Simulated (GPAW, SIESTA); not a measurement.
A SIESTA input for a self-consistent single point of MgH2 (P1, 3 atoms in the cell) (DFT, LDA PW92, numerical atomic orbitals DZP, PseudoDojo LDA standard norm-conserving potentials (rewritten from UPF to PSML)):

```
# files in the folder: Mg.psml H.psml (PseudoDojo LDA standard)
SystemName  MgH2
SystemLabel mgh2

NumberOfAtoms                3
NumberOfSpecies              2
%block ChemicalSpeciesLabel
  1 12 Mg
  2 1 H
%endblock ChemicalSpeciesLabel
LatticeConstant              3.367334 Ang
%block LatticeVectors
     0.000000000    0.707106869    0.707106869
     0.707106869    0.000000000    0.707106869
     0.707106869    0.707106869    0.000000000
%endblock LatticeVectors
AtomicCoordinatesFormat      Fractional
%block AtomicCoordinatesAndAtomicSpecies
    -0.002873000    0.013802000   -0.036838000  1
     0.760245000    0.761224000    0.738912000  2
     0.242628000    0.224974000    0.297925000  2
%endblock AtomicCoordinatesAndAtomicSpecies

XC.functional                LDA
XC.authors                   PW92
PAO.BasisSize                DZP
PAO.EnergyShift              0.005 Ry
MeshCutoff                   400 Ry
%block kgrid.MonkhorstPack
   11   0   0  0.0
    0  11   0  0.0
    0   0  11  0.0
%endblock kgrid.MonkhorstPack
OccupationFunction           FD
ElectronicTemperature        50.0 meV

MaxSCFIterations             150
SCF.Mixer.Method             Broyden
SCF.Mixer.Weight             0.1
SCF.Mixer.History            8
SCF.DM.Tolerance             1.0E-04
Diag.ParallelOverK           true
WriteForces                  true
```

### Question
Write the same calculation as an input for GPAW.

### Answer
This is the input that was run; spellings and numerical settings could be chosen otherwise.

```python
from ase import Atoms
from ase.units import GPa
from gpaw import GPAW

atoms = Atoms(['Mg', 'H', 'H'],
              cell=[[0.000000, 2.381065, 2.381065],
                    [2.381065, 0.000000, 2.381065],
                    [2.381065, 2.381065, 0.000000]],
              scaled_positions=[[-0.002873, 0.013802, -0.036838],
                                [0.760245, 0.761224, 0.738912],
                                [0.242628, 0.224974, 0.297925]],
              pbc=True)

calc = GPAW(mode={'name': 'pw', 'ecut': 800},
            xc='LDA',
            kpts=(11, 11, 11),
            occupations={'name': 'fermi-dirac', 'width': 0.05},
            nbands=-7,
            convergence={'forces': 0.001},
            symmetry={'symmorphic': False, 'tolerance': 0.0005},
            maxiter=150)

atoms.calc = calc

energy = atoms.get_potential_energy()
print('Energy (eV):', round(energy, 6))
forces = atoms.get_forces()
print('Forces (eV/Ang):')
print(forces.round(5))
stress = atoms.get_stress()
print('Stress (GPa, Voigt):', (stress / GPa).round(4))
```

Basis, cutoffs, solver keys and any potentials are the target program's own. This input uses DFT LDA (Perdew-Wang 92), plane waves, GPAW PAW datasets LDA (gpaw-data 1.0.1). LDA parametrisations can differ slightly between programs.

The starting cell comes from a database of computed structures (which also holds hypothetical and non-ambient phases and stackings), without a prior relaxation at this level. Its atoms were displaced at random from the sites of space group no. 225.
